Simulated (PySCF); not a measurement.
Gas-phase reaction: 2 TiCl₄ + 4 H + N₂H₂ → 2 TiCl₃NH₂ + 2 HCl

Computed with PySCF and rigid-rotor harmonic-oscillator thermochemistry at 1 bar. † marks an energy on the PBE0/def2-TZVP geometry and frequencies; other levels use their own. 6-31G* has spherical d functions here. Open shells (unrestricted): H (multiplicity 2); the rest are closed-shell singlets. B3LYP is the form with VWN-RPA correlation. TiCl₃NH₂: computed as isolated molecules; such fragments, hydroxides, amides, oligomers or adducts are transient or little studied in the gas. The harmonic model lacks anharmonicity and excited electronic states, which grow with temperature; levels with a mode under 35 cm⁻¹ are left out. Soft modes under 120 cm⁻¹ make the harmonic entropy rough for TiCl₄, TiCl₃NH₂.

ΔH° and ΔS° at 298 K: B3LYP/6-31G* -1019 kJ, -230 J/K; B3LYP/def2-TZVP† -1033 kJ, -228 J/K; M06-2X/def2-TZVP† -1038 kJ, -228 J/K.

**Question.** With the heat capacities included, give log10 K (1 bar) at 600, 800, 1200, 2000, 2500 K from B3LYP/6-31G*, B3LYP/def2-TZVP†, M06-2X/def2-TZVP†.

**Answer.** 
```
T (K)  B3LYP/6-31G*  B3LYP/def2-TZVP†  M06-2X/def2-TZVP†
-----  ------------  ----------------  -----------------
600            76.4              77.8               78.2
800            54.1              55.1               55.5
1200           31.6              32.4               32.6
2000           13.5              14.0               14.2
2500            8.1               8.5                8.6
```
